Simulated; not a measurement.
In doubt: masses and optical values from hybrid runs of this build are listed as unsure (in some of the runs), which bears on the screening that GW takes from such a start.

Consider K2SiGeF6 (perovskite-derived) (P4/mmm).

It takes space group P4/mmm (No. 123, tetragonal). The conventional cell has a = 4.269 Å, b = 4.269 Å, c = 8.467 Å, α = 90.00°, β = 90.00°, γ = 90.00°. Nearest to K lie 12 F at 2.96 to 3.05 Å and 4 Si at 3.65 Å. Nearest to Si lie 6 F at 2.04 to 2.13 Å and 8 K at 3.65 Å. Nearest to Ge lie 6 F at 2.13 to 2.20 Å. Nearest to F lie 1 Si at 2.04 Å and 1 Ge at 2.20 Å and 4 K at 3.02 Å. Nearest to F lie 2 Si at 2.13 Å and 4 K at 2.96 Å. F has 2 Ge at 2.13 Å and 4 K at 3.05 Å nearest. It derives from KGeF3. Farther neighbours and most contacts between anions are not listed.

```
K Si Ge F
1.0
     4.26941    0.00000    0.00000
     0.00000    4.26941    0.00000
     0.00000    0.00000    8.46741
K Si Ge F
2 1 1 6
Direct
  0.00000 0.00000 0.75771
  0.00000 0.00000 0.24229
  0.50000 0.50000 0.00000
  0.50000 0.50000 0.50000
  0.50000 0.50000 0.75953
  0.50000 0.50000 0.24047
  0.50000 0.00000 0.00000
  0.50000 0.00000 0.50000
  0.00000 0.50000 0.00000
  0.00000 0.50000 0.50000
```

The structure was relaxed with LDA. The runs that relaxed it are not among those shown. PAW set soft_2, made with PBE.

Gaps computed with an electronic-structure code without a self-energy: HSE06 1.45 eV.

What gap should G0W0 on HSE06 give (4×4×2 mesh, 214 empty bands, screening to 72 eV, default PAW files)?

About 1.92 eV: on its mesh the run moves the gap from 1.45 eV by +0.46 eV. Bands and cutoff are finite, so the gap is not at the basis limit. The miss can reach some tenths of an eV and take either sign; the mesh is an error of its own. The 4×4×2 mesh is coarse for this cell (its supercell is 17 Å along the shortest edge). The RPA ε∞ on it, from the HSE06 start, is 4.80 and 4.96; such meshes misread the long-range screening, most where the gap is narrow. The many-body steps are scalar-relativistic: spin-orbit coupling is not in them.

Wall times in the study that this comes from, which may hold more runs than are used here (HSE06, K2SiGeF6, 10 atoms, k-mesh 4×4×2, cutoff 420 eV), all on 4 threads of Arm Neoverse V2, shared host:

| run | empty bands | screening cutoff | frequencies | wall time |
| --- | --- | --- | --- | --- |
| SCF and bands | – | – | – | 52 s |
| G0W0 | 214 | 72 eV | contour deformation | 3.2 min |

[Paths, hosts, dates, memory and timing lines, banners, echoed tables and standing remarks are left out of the program output.]

[Logs are printed without paths, hosts, clocks, repeated set-up lines and the standing remarks that a program may print on its own settings, such as how far it seeks lower states.]

[Runs of the session that timed out or met a known fault of the program may be left out.]

[Cells called generated may have been cut or substituted from an entry of the Crystallography Open Database or the Materials Project.]

[Hosts, paths, dates, database ids (printed as entryN), source tags and the programs' standing remarks are cut or masked in the printed files.]
